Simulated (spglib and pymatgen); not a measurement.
Simulated powder pattern, Cu Kα, λ = 1.54184 Å (kinematic, ideal powder, no thermal factors, no anomalous dispersion; the 14 strongest lines at most, above 1 %, up to 2θ = 90°):

```tsv
2θ (°)	I/Imax (%)
26.68	99
26.70	34
27.69	27
28.79	100
30.85	44
32.72	20
32.81	25
32.87	21
45.70	22
46.40	17
48.40	19
49.81	17
53.10	20
54.82	21
```

### Question
Pick the candidate that matches the pattern.
A. CsNd(WO4)2, C2/c (No. 15), a = 11.0380 Å, b = 11.0082 Å, c = 7.6308 Å, α = γ = 90.00°, β = 129.72°
B. NdTl(WO4)2, C2/c (No. 15), a = 11.0215 Å, b = 10.9000 Å, c = 7.5532 Å, α = γ = 90.00°, β = 129.87°
C. TlSbWO6, Ima2 (No. 46), a = 7.3122 Å, b = 10.4649 Å, c = 7.4181 Å, α = β = γ = 90.00°
D. TbTl(WO4)2, C2/c (No. 15), a = 10.9554 Å, b = 10.6835 Å, c = 7.4978 Å, α = γ = 90.00°, β = 130.27°

### Answer
B, NdTl(WO4)2, C2/c (No. 15), a = 11.0215 Å, b = 10.9000 Å, c = 7.5532 Å, α = γ = 90.00°, β = 129.87°

Other candidates: TlSbWO6, DFT-relaxed, Materials Project mp-1216623; CsNd(WO4)2, DFT-relaxed, Materials Project mp-1213150; TbTl(WO4)2, DFT-relaxed, Materials Project mp-1208360.

Structure: Materials Project mp-1209958, relaxed with DFT. Analysis: spglib and pymatgen, 0.01 Å.
